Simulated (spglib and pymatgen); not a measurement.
Film: CeSiNi4, Cmmm (No. 65), a = 5.0271 Å, b = 8.0697 Å, c = 4.0022 Å, α = β = γ = 90.00°.

Substrate: CaF2, Fm-3m (No. 225), a = b = c = 5.5160 Å, α = β = γ = 90.00°; face (110).

Task: How well do low-index faces of CeSiNi4 match CaF2 (110)? Give a small common cell within about 3 % in length and 1 % in angle.

Result: This is not unique; one that fits is lattice matching after Zur and McGill, cells up to 250 Å², about 3 % in length and 1 % in angle, strain as put on the film; geometry alone, chemistry at the interface ignored.

| film face | film meshes | substrate meshes | area (Å²) | side 1 (Å) | side 2 (Å) | angle (°) | strain 1 (%) | strain 2 (%) |
|---|---|---|---|---|---|---|---|---|
| (100) | 2 | 3 | 64.5 | 3.90 | 16.55 | 90.0 | -2.5 | +2.5 |
| (010) | 9 | 8 | 172.1 | 3.90 | 44.13 | 90.0 | -2.5 | -2.5 |
| (001) | none | – | – | – | – | – | – | – |
| (110) | 7 | 6 | 129.1 | 3.90 | 33.10 | 90.0 | -2.5 | -0.5 |

CaF2: The structure is the DFT-relaxed one (GGA, GGA+U or r2SCAN) of Materials Project entry mp-2741.

Structure: Materials Project mp-1072537, relaxed with DFT. Analysis: spglib and pymatgen, 0.01 Å.
